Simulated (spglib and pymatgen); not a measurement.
**Tm(GeRh)2 in I4/mmm**

Space group I4/mmm (No. 139); a = b = 4.0879 Å, c = 10.2303 Å, α = β = γ = 90.00°

| atom | site | symmetry | x | y | z |
|---|---|---|---|---|---|
| Tm | 2a | 4/mmm | 0.0000 | 0.0000 | 0.0000 |
| Ge | 4e | 4mm | 0.0000 | 0.0000 | 0.3793 |
| Rh | 4d | -4m2 | 0.0000 | 0.5000 | 0.2500 |

Expand the sites to the full conventional cell.

10 atoms, in fractional coordinates:

```tsv
atom	x	y	z
Tm	0.0000	0.0000	0.0000
Tm	0.5000	0.5000	0.5000
Ge	0.0000	0.0000	0.3793
Ge	0.0000	0.0000	0.6207
Ge	0.5000	0.5000	0.1207
Ge	0.5000	0.5000	0.8793
Rh	0.0000	0.5000	0.2500
Rh	0.0000	0.5000	0.7500
Rh	0.5000	0.0000	0.2500
Rh	0.5000	0.0000	0.7500
```

The structure is the DFT-relaxed one (GGA, GGA+U or r2SCAN) of Materials Project entry mp-570843. (spglib and pymatgen; tolerance 0.01 Å.)
